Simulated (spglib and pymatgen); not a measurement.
Sm(NiAs)2 in P4/nmm

Space group P4/nmm, origin choice 1 (No. 129); a = 4.1697 Å, b = 4.1697 Å, c = 9.3314 Å, α = 90.00°, β = 90.00°, γ = 90.00°

```json
[
 {"atom": "Sm", "site": "2c", "symmetry": "4mm", "x": "0.0000", "y": "0.5000", "z": "0.2477"},
 {"atom": "Ni", "site": "2a", "symmetry": "-4m2", "x": "0.0000", "y": "0.0000", "z": "0.0000"},
 {"atom": "Ni", "site": "2c", "symmetry": "4mm", "x": "0.5000", "y": "0.0000", "z": "0.3812"},
 {"atom": "As", "site": "2b", "symmetry": "-4m2", "x": "0.5000", "y": "0.5000", "z": "0.5000"},
 {"atom": "As", "site": "2c", "symmetry": "4mm", "x": "0.5000", "y": "0.0000", "z": "0.1287"}
]
```

Problem. Do the factor-group analysis of the Γ-point phonons.

Solution. Point group 4/mmm, 10 atoms in the primitive cell, 30 modes. Γ = 3A1g + 2B1g + 5Eg + 5A2u + 5Eu. Acoustic: A2u + Eu. IR active: 4A2u + 4Eu. Raman active: 3A1g + 2B1g + 5Eg. Silent: none. (Labels as in phonopy's character tables, standard setting.)

Structure: Materials Project mp-1079033, relaxed with DFT. Worked out with spglib and pymatgen to 0.01 Å.
